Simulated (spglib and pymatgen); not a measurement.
Te$_{4}$Rh$_{3}$: a form to analyse

```
Te4Rh3
1.0
    6.50727    -1.99182     0.00000
    6.50727     1.99182     0.00000
   -3.32295     0.00000     5.99019
Te Rh
4 3
Cartesian
  0.06903   0.00000   2.71739
  9.62255   0.00000   3.27280
  4.69359   0.00000   0.11561
  4.99799   0.00000   5.87458
  2.51477   0.00000   1.68971
  7.17682   0.00000   4.30048
  0.00000   0.00000   0.00000
```

Question: Compute the reciprocal basis b1, b2, b3 (a_i·b_j = 2π δ_ij).

Answer: rows in 1/Å:
```
 0.4828  -1.5772   0.2678
 0.4828   1.5772   0.2678
 0.0000   0.0000   1.0489
```

Zone volume 1.597 Å⁻³.

Question: How many irreducible k-points remain of a Γ-centred 10×10×6 mesh, with time reversal?

Answer: 172 of 600.

The structure is the DFT-relaxed one (GGA, GGA+U or r2SCAN) of Materials Project entry mp-1025159. By spglib and pymatgen, symprec 0.01 Å.
